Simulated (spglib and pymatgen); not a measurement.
AlIn(CuSe$_{2}$)$_{2}$: a form to analyse

```
CELL_PARAMETERS angstrom
     -2.88070     2.88070     5.71849
      2.88070    -2.88070     5.71849
      2.88070     2.88070    -5.71849
ATOMIC_POSITIONS crystal
  Al 0.75000 0.25000 0.50000
  In 0.50000 0.50000 0.00000
  Cu 0.25000 0.75000 0.50000
  Cu 0.00000 0.00000 0.00000
  Se 0.10123 0.10457 0.47000
  Se 0.89543 0.36543 0.99666
  Se 0.63457 0.63123 0.53000
  Se 0.36877 0.89877 0.00334
```

**Question.** Write the same structure as an XYZ file.

**Answer.** 
```xyz
8
Lattice="-2.8807 2.8807 5.7185 2.8807 -2.8807 5.7185 2.8807 2.8807 -5.7185" Properties=species:S:1:pos:R:3 pbc="T T T"
Al     0.0000     2.8807     2.8592
In     0.0000     0.0000     5.7185
Cu     2.8807     0.0000     2.8592
Cu     0.0000     0.0000     0.0000
Se     1.3636     1.3443    -1.5108
Se     1.3443     4.3979     1.5108
Se     1.5172     1.5364     4.2077
Se     1.5364    -1.5172     7.2293
```

Coordinates from mp-1229046 of the Materials Project (computed, not measured). Worked out with spglib and pymatgen to 0.01 Å.
